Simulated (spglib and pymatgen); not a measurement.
```cif
data_Ba4K4La4O24W4
_chemical_formula_sum 'K4 Ba4 La4 W4 O24'
_space_group_name_H-M_alt 'F-43m'
_space_group_IT_number 216
_space_group_name_Hall 'F -4 2 3'
_cell_length_a 8.68909
_cell_length_b 8.68909
_cell_length_c 8.68909
_cell_angle_alpha 90.000
_cell_angle_beta 90.000
_cell_angle_gamma 90.000
loop_
_atom_site_label
_atom_site_type_symbol
_atom_site_symmetry_multiplicity
_atom_site_Wyckoff_symbol
_atom_site_fract_x
_atom_site_fract_y
_atom_site_fract_z
_atom_site_occupancy
K1 K 4 c 0.25000 0.25000 0.25000 1
Ba1 Ba 4 d 0.75000 0.75000 0.75000 1
La1 La 4 a 0.00000 0.00000 0.00000 1
W1 W 4 b 0.50000 0.50000 0.50000 1
O1 O 24 f 0.00000 0.00000 0.27451 1
```

List the strongest reflections for Cu Kα radiation (λ = 1.54184 Å).

Simulated powder pattern, Cu Kα, λ = 1.54184 Å (kinematic, ideal powder, no thermal factors, no anomalous dispersion; the 30 strongest lines at most, above 1 %, up to 2θ = 90°):

```
2θ (°)  d (Å)  I/Imax (%)          hkl
------  -----  ----------  -----------
17.68   5.017          13        (111)
20.44   4.345          18        (200)
29.07   3.072         100        (220)
34.23   2.620         6.4        (311)
41.57   2.172          30        (400)
45.50   1.993         2.6        (331)
46.75   1.943         8.0        (420)
51.53   1.774          41        (422)
54.91   1.672         3.0  (511)+(333)
60.25   1.536          19        (440)
63.32   1.469         2.8        (531)
64.33   1.448         3.9  (442)+(600)
68.27   1.374          19        (620)
75.86   1.254         6.1        (444)
78.63   1.217         1.6  (551)+(711)
79.55   1.205         1.9        (640)
83.20   1.161          22        (642)
85.92   1.131         1.7  (731)+(553)
```

Structure: Materials Project mp-1519457, relaxed with DFT. Analysis: spglib and pymatgen, 0.01 Å.
